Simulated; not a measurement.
**LiMn3O4F2: paramagnetic NMR shifts**

Aim: the shifts that the unpaired electrons of Mn give to the NMR lines of 7Li, 19F and 17O in LiMn3O4F2 at 298 K.

Method: DFT, PBEsol+U, plane-wave PAW, default files (PAW set soft_2), collinear spin, scalar-relativistic.

## (1) The starting structure

The cell holds 10 atoms: 3 Mn, 2 F, 4 O and 1 Li. Its edges and angles: a = 4.927 Å, b = 5.274 Å, c = 5.380 Å, α = 63.2°, β = 89.2°, γ = 63.9°.

The cell is a computed entry of the Materials Project; it need not be the form that is stable at ambient conditions. The atoms were relaxed beforehand at this level of theory at fixed cell, with all moments parallel.

## (2) The ferromagnetic state

With all Mn moments parallel, the spin density at each nucleus is that of the fully magnetised paramagnet. A Hubbard U holds the open shell closer to the ion than the plain functional does, which changes how much spin reaches the ligands.

The input, input.yaml:

```yaml
crystal:
  lattice:
    - [4.9273837237, 0.0, 0.0]
    - [2.3167993913, 4.7377649632, 0.0]
    - [0.0787087069, 2.6602134027, 4.6758260023]
  atoms:
    - { symbol: Mn, position: [0.6523528, 0.7047589114, 0.9646943535], spin: 4.0 }
    - { symbol: Mn, position: [0.3180685321, 0.3184161799, 0.0355381507], spin: 4.0 }
    - { symbol: Mn, position: [0.1484427577, 0.7063097634, 0.4443046477], spin: 4.0 }
    - { symbol: F, position: [0.5748695888, 0.1924493935, 0.7237670108] }
    - { symbol: F, position: [0.7163274536, 0.1834510391, 0.2490768963] }
    - { symbol: O, position: [0.0203140847, 0.535441447, 0.2465954409] }
    - { symbol: O, position: [0.9520899957, 0.5132998182, 0.7623101187] }
    - { symbol: O, position: [0.3004162464, 0.7466559594, 0.7593758875] }
    - { symbol: O, position: [0.3785680723, 0.8793050762, 0.1841370482] }
    - { symbol: Li, position: [0.9385504687, 0.2199084119, 0.6302024458] }
magnetization:
  spin_polarized: true
kpoints:
  mp_grid: { grid: [6, 6, 5] }
scf:
  lower_state_search: "off"
  occupations: { method: fermi_dirac, width: 0.02 }
hamiltonian:
  xc: pbesol
  hubbard: [{ species: Mn, l: d, u_eff: 3.9 }]
output:
  efg:
    contact_densities: true
    quadrupole_moments_barn: { Mn: 0.33, O: -0.02558, Li: -0.0401 }
  forces: false
  write_density: true
  write_potential: true
  elf: true
  volumetric_format: npy
```

The run is started by

```sh
$ dft run input.yaml --threads 4 --pin off --max-ram 8192MiB --backend cpu --events-out ev --progress --plain --runs-dir out
```

Numbers of over 12 decimals in the logs are rounded to 6 here.

The log of the run:

```text
[a pick of lines, long numbers rounded; other set-up, energy and force rows are left out]
Functional definition: PBEsol
Crystal: 10 atoms, lattice volume = 109.156 Å³
Basis set: ecut = 420 eV, 2119 PW (Γ)
Symmetry: 1 space group operations
Magnetic group: BNS 1.1 (UNI 1), of the structure as read, at distance tolerance 4.8e-5 Å
k-points: 92 of 180 (time reversal used)
Functional: x = pbesol(κ = 0.804, μ = 0.123457), c = pbesol(β = 0.046)
SCF iter   1: F=—  HF=-15689.217703 eV  |F-HF|=—  |Δ(HF+E_count)|=         —  Δρ=4.30e-1 (↑3.23e-1 ↓4.30e-1)  dr2=7.05e2  dr2_m=1.06e1  M=5.998 μB ∫|m|=7.449 μB  β_m=0.30  ethr=3.10e-3  ⟨swp⟩=6.1  Hψ=38496  notcnv=0
preconditioner: auto → Kerker (q_TF=auto, 2.622 Å⁻¹)  [metal: Δε(μ)=0.002 eV  Ē_g=12.310 eV  σ=0.020 eV  W_gap=0.02  n_scr=30 (ndim 8)  ℏωp=27.5 eV  f_vac=0.001  D(μ)=6.66/eV (n_scr^D=60)]
SCF iter   2: F=—  HF=-15658.298934 eV  |F-HF|=—  |Δ(HF+E_count)|=    3.09e1  Δρ=1.24e-1 (↑1.24e-1 ↓1.22e-1)  dr2=3.48e1  dr2_m=1.11e0  M=12.000 μB ∫|m|=12.626 μB  β_m=0.30  ethr=3.10e-3  ⟨swp⟩=4.1  Hψ=35482  notcnv=0  defer=1210
preconditioner: auto → Resta (q_TF=auto, 2.622 Å⁻¹)  ε∞=5.3  [insulator: Δε(μ)=0.109 eV  Ē_g=12.826 eV  σ=0.020 eV  W_gap=0.82  n_scr=30 (ndim 8)  ℏωp=26.6 eV  f_vac=0.000  D(μ)=0.11/eV (n_scr^D=0)  ε∞_Penn≈5.3]
SCF iter   3: F=—  HF=-15652.602520 eV  |F-HF|=—  |Δ(HF+E_count)|=    5.70e0  Δρ=7.20e-2 (↑6.72e-2 ↓7.20e-2)  dr2=1.01e1  dr2_m=8.27e-1  M=12.000 μB ∫|m|=12.815 μB  β_m=0.30  ethr=3.10e-3  ⟨swp⟩=3.6  Hψ=24257  notcnv=0  defer=916
SCF iter   4: F=—  HF=-15651.226152 eV  |F-HF|=—  |Δ(HF+E_count)|=    1.38e0  Δρ=3.68e-2 (↑3.44e-2 ↓3.68e-2)  dr2=1.67e0  dr2_m=6.18e-1  M=12.000 μB ∫|m|=12.919 μB  β_m=0.42  ethr=3.10e-3  ⟨swp⟩=3.0  Hψ=21758  notcnv=0  defer=979
SCF iter   5: F=—  HF=-15651.729738 eV  |F-HF|=—  |Δ(HF+E_count)|=   5.04e-1  Δρ=1.75e-2 (↑1.23e-2 ↓1.75e-2)  dr2=3.38e-1  dr2_m=1.42e-1  M=12.000 μB ∫|m|=12.967 μB  β_m=0.58  ethr=1.94e-3  ⟨swp⟩=2.1  Hψ=20028  notcnv=0  defer=984
SCF iter   6: F=—  HF=-15651.957203 eV  |F-HF|=—  |Δ(HF+E_count)|=   2.27e-1  Δρ=7.63e-3 (↑7.63e-3 ↓5.32e-3)  dr2=1.03e-1  dr2_m=8.53e-3  M=12.000 μB ∫|m|=13.013 μB  β_m=0.56  ethr=3.93e-4  ⟨swp⟩=3.0  Hψ=18922  notcnv=0  defer=984
SCF iter   7: F=—  HF=-15651.949586 eV  |F-HF|=—  |Δ(HF+E_count)|=   7.62e-3  Δρ=2.66e-3 (↑2.66e-3 ↓1.26e-3)  dr2=1.33e-2  dr2_m=1.98e-3  M=12.000 μB ∫|m|=12.994 μB  β_m=0.74  ethr=1.20e-4  ⟨swp⟩=2.0  Hψ=19982  notcnv=0  defer=997
SCF iter   8: F=—  HF=-15651.952971 eV  |F-HF|=—  |Δ(HF+E_count)|=   3.39e-3  Δρ=1.11e-3 (↑1.11e-3 ↓9.87e-4)  dr2=4.76e-3  dr2_m=7.33e-5  M=12.000 μB ∫|m|=12.982 μB  β_m=0.72  ethr=1.55e-5  ⟨swp⟩=2.5  Hψ=16224  notcnv=0  defer=997
SCF iter   9: F=—  HF=-15651.953015 eV  |F-HF|=—  |Δ(HF+E_count)|=   4.40e-5  Δρ=5.82e-4 (↑5.82e-4 ↓5.11e-4)  dr2=1.43e-3  dr2_m=2.51e-5  M=12.000 μB ∫|m|=12.975 μB  β_m=0.75  ethr=5.53e-6  ⟨swp⟩=2.1  Hψ=16491  notcnv=0  defer=997
SCF iter  10: F=—  HF=-15651.953029 eV  |F-HF|=—  |Δ(HF+E_count)|=   1.34e-5  Δρ=3.01e-4 (↑3.01e-4 ↓2.29e-4)  dr2=2.39e-4  dr2_m=1.18e-5  M=12.000 μB ∫|m|=12.970 μB  β_m=0.71  ethr=1.67e-6  ⟨swp⟩=2.0  Hψ=16199  notcnv=0  defer=997
SCF iter  11: F=—  HF=-15651.953037 eV  |F-HF|=—  |Δ(HF+E_count)|=   8.10e-6  Δρ=1.70e-4 (↑1.70e-4 ↓1.06e-4)  dr2=5.00e-5  dr2_m=2.74e-6  M=12.000 μB ∫|m|=12.968 μB  β_m=0.73  ethr=2.78e-7  ⟨swp⟩=2.0  Hψ=14662  notcnv=0  defer=997
SCF iter  12: F=—  HF=-15651.953038 eV  |F-HF|=—  |Δ(HF+E_count)|=   1.07e-6  Δρ=7.22e-5 (↑7.22e-5 ↓4.50e-5)  dr2=1.02e-5  dr2_m=4.75e-7  M=12.000 μB ∫|m|=12.967 μB  β_m=0.84  ethr=5.82e-8  ⟨swp⟩=2.0  Hψ=15192  notcnv=0  defer=997
SCF iter  13: F=—  HF=-15651.953040 eV  |F-HF|=—  |Δ(HF+E_count)|=   2.08e-6  Δρ=4.74e-5 (↑4.74e-5 ↓3.15e-5)  dr2=5.44e-6  dr2_m=1.98e-7  M=12.000 μB ∫|m|=12.967 μB  β_m=0.71  ethr=1.18e-8  ⟨swp⟩=2.0  Hψ=15192  notcnv=0  defer=997
SCF iter  14: F=—  HF=-15651.953039 eV  |F-HF|=—  |Δ(HF+E_count)|=   4.92e-7  Δρ=1.52e-5 (↑1.52e-5 ↓1.23e-5)  dr2=6.51e-7  dr2_m=2.11e-8  M=12.000 μB ∫|m|=12.967 μB  β_m=0.69  ethr=6.33e-9  ⟨swp⟩=2.0  Hψ=15051  notcnv=0  defer=997
SCF iter  15: F=-15651.953039 eV  HF=-15651.953039 eV  |F-HF|=2.14e-9  |Δ(HF+E_count)|=   8.23e-8  Δρ=6.26e-6 (↑6.26e-6 ↓3.71e-6)  dr2=8.89e-8  dr2_m=4.86e-9  M=12.000 μB ∫|m|=12.967 μB  ethr=1.16e-10  ⟨swp⟩=9.5  Hψ=43605  notcnv=0
SCF 1 converged in 15 iterations: F = -15651.953039 eV  dr2 = 8.89e-8
SCF converged after 15 iterations
Magnetization: 12.0000 μB (49.0000 up, 37.0000 down)
Absolute magnetization: 12.9790 μB (∫|ρ↑−ρ↓|, with the PAW one-centre terms)
Per-site moments (μB) at R_I (Å): [(3.467238, 0.801534), (3.351133, 0.777951), (3.487106, 0.796188), (0.087245, 0.785001), (0.054987, 0.801911), (-0.046827, 0.796188), (-0.148011, 0.777951), (-0.104176, 0.801534), (-0.097332, 0.802949), (0.00297043, 0.785001)]
Free energy (F): -15651.953039 eV
Fermi energy:    7.718008 eV
--- PAW observables at the nuclei: V_zz in 10²¹ V/m², potentials from the cell's mean, atoms counted from 1 ---
  atom   1  Mn V_zz =    -1.860749   η = 0.6021   by run symmetry: allowed   C_q = -14.8476 MHz
            electrostatic potential = -3025.846680 V   contact ρ = 87587.315479 e/Å³   contact ρ_s (e/Å³): all electrons -2.036028, valence +6.689520
  atom   2  Mn V_zz =    -3.691390   η = 0.7430   by run symmetry: allowed   C_q = -29.4549 MHz
            electrostatic potential = -3025.934981 V   contact ρ = 87587.857614 e/Å³   contact ρ_s (e/Å³): all electrons -2.553506, valence +6.053421
  atom   3  Mn V_zz =    +2.537336   η = 0.3491   by run symmetry: allowed   C_q = +20.2463 MHz
            electrostatic potential = -3025.799714 V   contact ρ = 87586.822581 e/Å³   contact ρ_s (e/Å³): all electrons -1.836899, valence +6.962570
  atom   4  F  V_zz =    -3.846124   η = 0.7785   by run symmetry: allowed
            electrostatic potential = -738.497912 V   contact ρ = 3109.695721 e/Å³   contact ρ_s (e/Å³): all electrons +1.245186, valence +1.483087
  atom   5  F  V_zz =    +7.793436   η = 0.7724   by run symmetry: allowed
            electrostatic potential = -737.952685 V   contact ρ = 3109.836746 e/Å³   contact ρ_s (e/Å³): all electrons +1.044862, valence +1.204857
  atom   6  O  V_zz =    -6.626264   η = 0.9310   by run symmetry: allowed   C_q = +4.0985 MHz
            electrostatic potential = -622.211453 V   contact ρ = 2143.704192 e/Å³   contact ρ_s (e/Å³): all electrons +0.684428, valence +0.581409
  atom   7  O  V_zz =    -7.078666   η = 0.2707   by run symmetry: allowed   C_q = +4.3783 MHz
            electrostatic potential = -621.776925 V   contact ρ = 2143.976784 e/Å³   contact ρ_s (e/Å³): all electrons +0.036776, valence -0.239253
  atom   8  O  V_zz =    -7.127824   η = 0.6174   by run symmetry: allowed   C_q = +4.4087 MHz
            electrostatic potential = -622.050581 V   contact ρ = 2143.678660 e/Å³   contact ρ_s (e/Å³): all electrons +0.133030, valence -0.059299
  atom   9  O  V_zz =   -10.013210   η = 0.1269   by run symmetry: allowed   C_q = +6.1934 MHz
            electrostatic potential = -622.022433 V   contact ρ = 2143.458149 e/Å³   contact ρ_s (e/Å³): all electrons +0.052641, valence -0.128214
  atom  10  Li V_zz =    +0.122236   η = 0.3596   by run symmetry: allowed   C_q = -0.1185 MHz
            electrostatic potential = -170.448683 V   contact ρ = 92.943552 e/Å³   contact ρ_s (e/Å³): all electrons +0.031544, valence +0.031261
--- Band table (eV; the first three rows and the last of 184) ---
  k-point 0 ↑: bands = ["-73.8218", "-73.7725", "-73.7178", "-42.7247", "-42.6849", "-42.6760", "-42.6547", "-42.6315", "-42.5857", "-42.5644", "-42.5020", "-42.3679", "-35.4135", "-15.5197", "-14.9138", "-10.5534", "-9.4988", "-9.3771", "-9.3171", "0.5715", "0.8935", "1.0647", "1.2225", "1.2953", "1.6008", "1.8078", "2.0412", "2.3451", "2.3583", "2.6406", "3.1441", "3.3278", "3.4065", "3.4293", "3.7189", "3.8983", "3.9780", "4.1756", "4.4486", "4.8119", "5.0058", "5.3511", "5.7576", "6.0453", "6.2354", "6.3087", "6.8523", "6.9620", "7.4847", "8.1831", "9.1525", "10.1224", "11.7973", "15.7516", "17.3434", "17.7828", "18.2126", "18.9511", "19.0039"]
  k-point 1 ↑: bands = ["-73.8218", "-73.7725", "-73.7178", "-42.7244", "-42.6849", "-42.6760", "-42.6543", "-42.6318", "-42.5852", "-42.5652", "-42.5020", "-42.3680", "-35.4136", "-15.5044", "-14.9286", "-10.4786", "-9.5606", "-9.3894", "-9.3471", "0.6489", "0.9452", "1.0477", "1.3200", "1.3876", "1.6447", "1.7859", "1.9596", "2.1977", "2.4954", "2.7656", "3.1254", "3.1672", "3.3154", "3.5139", "3.6842", "3.8478", "3.9996", "4.2396", "4.3476", "4.7767", "5.1607", "5.2249", "5.7619", "5.9347", "6.2860", "6.3696", "6.6812", "6.9028", "7.4840", "8.2122", "9.1564", "9.9153", "12.3331", "15.5351", "17.3127", "17.8701", "18.0564", "18.6640", "18.9940"]
  k-point 2 ↑: bands = ["-73.8218", "-73.7725", "-73.7179", "-42.7239", "-42.6849", "-42.6761", "-42.6537", "-42.6323", "-42.5843", "-42.5666", "-42.5021", "-42.3680", "-35.4136", "-15.4778", "-14.9545", "-10.3075", "-9.7490", "-9.4027", "-9.3634", "0.7262", "0.9821", "1.1398", "1.3629", "1.5323", "1.7234", "1.8237", "2.0285", "2.1426", "2.5913", "2.7731", "2.9420", "3.1666", "3.2884", "3.4013", "3.5832", "3.8167", "3.9933", "4.1620", "4.2611", "4.8220", "5.1372", "5.4106", "5.6101", "5.8442", "6.3010", "6.4068", "6.5271", "6.8147", "7.4691", "8.4328", "9.1321", "9.4706", "13.4537", "14.8525", "17.1492", "17.8203", "18.0717", "18.6110", "18.7883"]
  k-point 91 ↓: bands = ["-69.4128", "-69.3984", "-69.3924", "-38.7383", "-38.5660", "-38.5444", "-38.5157", "-38.4970", "-38.4611", "-37.8949", "-37.8396", "-37.7862", "-35.4059", "-15.3081", "-14.7408", "-10.2246", "-9.6969", "-9.5152", "-9.4288", "1.8592", "2.2196", "2.4085", "2.4801", "2.8610", "3.0674", "3.4251", "3.5535", "3.8761", "4.0516", "4.2461", "4.5245", "4.6081", "4.8062", "5.0452", "5.4431", "5.7885", "6.1597", "10.6485", "10.7315", "10.9251", "11.0446", "11.2867", "11.3528", "11.4446", "11.4850", "11.6419", "11.7005", "11.9430", "12.0237", "12.2856", "12.4423", "12.5456", "15.7788", "16.3527", "16.5971", "17.1612", "18.3884", "18.7157", "19.4344"]
Occupation matrices written to <dir>
```

The job ended after 61 s (4 threads of Arm Neoverse V1, shared host; peak memory 1.2 GiB; 4 min of CPU time).

The cell holds 12.00 μB on 3 Mn, so S = 2.00. The contact field is B = (2μ₀/3) μB ρ_s, 7.769 T for 1 e/Å³, and A_iso = γB/(2πS) sums over all ions. The valence part leaves out the polarisation of the shells that the files keep in the core (H has none; for Li and Na most or all inner electrons count as valence):

```csv
site,atom,atoms in cell,links to Mn,field (T),valence part (T),A_iso (MHz)
Li,10,1,12 Mn through links of 81 to 141° (15),0.245,0.243,2.03
F(1),4,1,bonded to 3 Mn at 2.14 to 2.33 Å,9.67,11.5,194
F(2),5,1,bonded to 3 Mn at 1.94 to 2.34 Å,8.12,9.36,163
O(1),6,1,bonded to 3 Mn at 1.93 to 2.10 Å,5.32,4.52,-15.4
O(2),7,1,bonded to 3 Mn at 1.89 to 2.04 Å,0.286,-1.86,-0.825
O(3),8,1,bonded to 3 Mn at 1.94 to 2.03 Å,1.03,-0.461,-2.98
O(4),9,1,bonded to 3 Mn at 1.95 to 1.98 Å,0.409,-0.996,-1.18
```

Spin density in the ac plane at fractional y = 0.183, with atoms of F and Li within 0.2 Å of it.

Ten even steps from '0' (0.0 e/Å³) to '9' (1.1 e/Å³), each cell a mean:
```
00001110000000
00000000000000
00000000100000
00000001200000
00000001100000
00000000000000
00000000000000
00000000000000
00000000000000
00000000000000
00000100001000
00012320001000
00013851000000
00014982000000
00013542000000
```
Columns run along a (4.9 Å), rows up along c (5.4 Å). Atoms in or near the plane, at fractional coordinates: F at (0.57, 0.72), F at (0.72, 0.25), Li at (0.94, 0.63).

## (3) Spin flips

Above the ordering point the moments are not free: their couplings set the Weiss constant, which scales every shift. Reversing one ion measures these couplings, and shows at once how much of each shift that ion sends.

input.yaml: that of step 2 with these lines changed.

```diff
@@ -6,5 +6,5 @@
   atoms:
-    - { symbol: Mn, position: [0.6523528, 0.7047589114, 0.9646943535], spin: 4.0 }
-    - { symbol: Mn, position: [0.3180685321, 0.3184161799, 0.0355381507], spin: 4.0 }
-    - { symbol: Mn, position: [0.1484427577, 0.7063097634, 0.4443046477], spin: 4.0 }
+    - { symbol: Mn, position: [0.6523528, 0.7047589114, 0.9646943535], spin: -3.5 }
+    - { symbol: Mn, position: [0.3180685321, 0.3184161799, 0.0355381507], spin: 3.4 }
+    - { symbol: Mn, position: [0.1484427577, 0.7063097634, 0.4443046477], spin: 3.5 }
     - { symbol: F, position: [0.5748695888, 0.1924493935, 0.7237670108] }
@@ -31,5 +31 @@
   forces: false
-  write_density: true
-  write_potential: true
-  elf: true
-  volumetric_format: npy
```

The log of the run:

```text
[a pick of lines, long numbers rounded; other set-up, energy and force rows are left out]
[...]
atom   1  Mn V_zz =    +1.291622   η = 0.5897   by run symmetry: allowed   C_q = +10.3063 MHz
[...]
atom   2  Mn V_zz =    +4.357363   η = 0.9493   by run symmetry: allowed   C_q = +34.7690 MHz
[...]
atom   3  Mn V_zz =    +1.755893   η = 0.6701   by run symmetry: allowed   C_q = +14.0109 MHz
[...]
atom   4  F  V_zz =    -3.852659   η = 0.9535   by run symmetry: allowed
[...]
atom   5  F  V_zz =    +8.146246   η = 0.7474   by run symmetry: allowed
[...]
atom   6  O  V_zz =    +6.618826   η = 0.8586   by run symmetry: allowed   C_q = -4.0939 MHz
[...]
atom   7  O  V_zz =    -7.097481   η = 0.3444   by run symmetry: allowed   C_q = +4.3899 MHz
[...]
atom   8  O  V_zz =    -6.962463   η = 0.6914   by run symmetry: allowed   C_q = +4.3064 MHz
[...]
atom   9  O  V_zz =    -9.517622   η = 0.1954   by run symmetry: allowed   C_q = +5.8869 MHz
[...]
atom  10  Li V_zz =    +0.122315   η = 0.3237   by run symmetry: allowed   C_q = -0.1186 MHz
[...]
Occupation matrices written to <dir>
```

It took 55 s on 4 threads; peak memory 1.2 GiB; 3.4 min of CPU time.

(Continued in part 2 of 2.)

[Logs are printed without paths, hosts, clocks, repeated set-up lines and the standing remarks that a program may print on its own settings, such as how far it seeks lower states.]

[Hosts, paths, dates, database ids (printed as entryN), source tags and the programs' standing remarks are cut or masked in the printed files.]
